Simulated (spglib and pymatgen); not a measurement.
**AgIO3: a form to analyse**

Space group Pbca (No. 61); a = 5.7148 Å, b = 5.9819 Å, c = 17.2487 Å, α = 90.00°, β = 90.00°, γ = 90.00°

```tsv
atom	site	symmetry	x	y	z
Ag	8c	1	0.0220	0.2095	0.4625
I	8c	1	0.0077	0.1852	0.1651
O	8c	1	0.1354	0.0959	0.0719
O	8c	1	0.2490	0.3428	0.2080
O	8c	1	0.3399	0.4151	0.3806
```

Q: List the spots of the zero-order Laue zone for the beam along [010].

A: one of each Friedel pair, out to 0.58 1/Å (kinematic intensities, thin crystal, no double diffraction; above 0.5 % of the strongest):

| hkl | g (1/Å) | d (Å) | I (%) |
|---|---|---|---|
| 002 | 0.116 | 8.624 | 3.6 |
| 004 | 0.232 | 4.312 | 3.5 |
| 104 | 0.291 | 3.442 | 2.0 |
| 1 0 -4 | 0.291 | 3.442 | 2.0 |
| 006 | 0.348 | 2.875 | 38 |
| 200 | 0.350 | 2.857 | 100 |
| 202 | 0.369 | 2.712 | 6.7 |
| 2 0 -2 | 0.369 | 2.712 | 6.7 |
| 106 | 0.389 | 2.568 | 5.3 |
| 1 0 -6 | 0.389 | 2.568 | 5.3 |
| 008 | 0.464 | 2.156 | 19 |
| 206 | 0.493 | 2.027 | 37 |
| 2 0 -6 | 0.493 | 2.027 | 37 |
| 108 | 0.496 | 2.017 | 2.3 |
| 1 0 -8 | 0.496 | 2.017 | 2.3 |
| 0 0 10 | 0.580 | 1.725 | 18 |

The structure is the DFT-relaxed one (GGA, GGA+U or r2SCAN) of Materials Project entry mp-1202188. By spglib and pymatgen, symprec 0.01 Å.
